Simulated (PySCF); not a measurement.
Gas-phase reaction: 4 CH2 → C4H8 (isobutene)

Method: PySCF energies plus ideal-gas RRHO corrections (1 bar). 'Table' is the NASA 1993 thermochemical table (part measured, part estimated). † marks an energy on the PBE0/def2-TZVP geometry and frequencies; other levels use their own. 6-31G* has spherical d functions here. Open shells (unrestricted): CH2 (multiplicity 3); the rest are closed-shell singlets. B3LYP is the form with VWN-RPA correlation. The harmonic model lacks anharmonicity and excited electronic states, which grow with temperature; levels with a mode under 35 cm⁻¹ are left out. Internal rotation in C4H8 (isobutene) is treated as a harmonic vibration of one conformer, which makes the entropy rough. The table's entry may be an old estimate for CH2 (not checked at source).

```
level               ΔH°(298 K), kJ  minus table  ΔG°(2500 K), kJ
------------------  --------------  -----------  ---------------
table                      -1572.3            -           -331.5
B3LYP/6-31G*               -1569.7          2.6           -327.8
HF/6-31G*                  -1028.6        543.7            232.2
PBE0/def2-QZVP†            -1544.5         27.8           -306.1
PBE0/def2-TZVP             -1546.0         26.3           -307.6
ωB97X-V/def2-TZVP†         -1613.4        -41.1           -375.0
```
